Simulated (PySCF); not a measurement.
Gas-phase reaction: Si(OH)4 + 2 H2 = Si + 4 H2O

Energies from PySCF, thermal terms from the rigid-rotor harmonic-oscillator model, ideal gas at 1 bar. † marks an energy on the PBE0/def2-TZVP geometry and frequencies; other levels use their own. MP2 freezes the core. Open shells (unrestricted): Si (multiplicity 3, electronic degeneracy 9); the rest are closed-shell singlets. Spin-orbit splitting is ignored; it lowers the true energy and changes the entropy of Si. MP2 isn't extrapolated to the basis-set limit; its ΔH°(298 K) is 786.0 kJ in def2-SVP and 837.5 kJ in def2-TZVPP. The harmonic model lacks anharmonicity and excited electronic states, which grow with temperature; levels with a mode under 35 cm⁻¹ are left out. Internal rotation in Si(OH)4 is treated as a harmonic vibration of one conformer, which makes the entropy rough.

| level | ΔE electronic, kJ | ΔH°(298 K), kJ | ΔS°(298 K), J/K | ΔG°(1800 K), kJ |
|---|---|---|---|---|
| BLYP/def2-TZVP† | 770 | 797 | 333 | 263 |
| HF/def2-TZVP† | 729 | 757 | 333 | 223 |
| M06-2X/def2-TZVP† | 862 | 889 | 333 | 355 |
| MP2/def2-SVP† | 759 | 786 | 333 | 252 |
| PBE/def2-SVP | 780 | 806 | 331 | 279 |
| LDA/def2-TZVP† | 882 | 909 | 333 | 375 |
| ωB97X-V/def2-TZVP† | 839 | 866 | 333 | 332 |
ΔH° is lowest at HF/def2-TZVP† and highest at LDA/def2-TZVP†. No reference value is set beside these.
